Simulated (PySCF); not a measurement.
Gas-phase reaction: 3 H2S2 + 3 C2H2 (acetylene) = 2 (CH3)2S + 2 CS2

Computed with PySCF and rigid-rotor harmonic-oscillator thermochemistry at 1 bar. † marks an energy on the PBE0/def2-TZVP geometry and frequencies; other levels use their own. MP2 and CCSD(T) freeze the core. 6-31G* has spherical d functions here. All species are closed-shell singlets. B3LYP is the form with VWN-RPA correlation. No R ln 2 is added for the mirror-image form of H2S2. MP2 isn't extrapolated to the basis-set limit; its ΔH°(298 K) is -725.8 kJ in def2-SVP and -661.9 kJ in def2-TZVPP. CCSD(T) isn't extrapolated to the basis-set limit; its ΔH°(298 K) is -667.4 kJ in def2-SVP and -602.0 kJ in def2-TZVPP. The harmonic model lacks anharmonicity and excited electronic states, which grow with temperature; levels with a mode under 35 cm⁻¹ are left out. Internal rotation in H2S2, (CH3)2S is treated as a harmonic vibration of one conformer, which makes the entropy rough. Warning, large T1 diagnostic: CS2 (CCSD(T)/def2-SVP†).

```tsv
level	ΔE electronic, kJ	ΔH°(298 K), kJ	ΔS°(298 K), J/K	ΔG°(1000 K), kJ
B3LYP/def2-TZVP†	-667	-603	-314	-275
BLYP/def2-TZVP†	-663	-599	-314	-272
CCSD(T)/def2-SVP†	-731	-667	-314	-340
HF/6-31G*	-693	-629	-312	-303
MP2/def2-TZVPP†	-726	-662	-314	-334
PBE/def2-SVP	-808	-746	-316	-417
PBE/def2-TZVP†	-737	-674	-314	-346
PBE0/def2-QZVP†	-713	-649	-314	-321
LDA/def2-TZVP†	-814	-751	-314	-423
```
ΔH° is lowest at LDA/def2-TZVP† and highest at BLYP/def2-TZVP†. No reference value is set beside these.
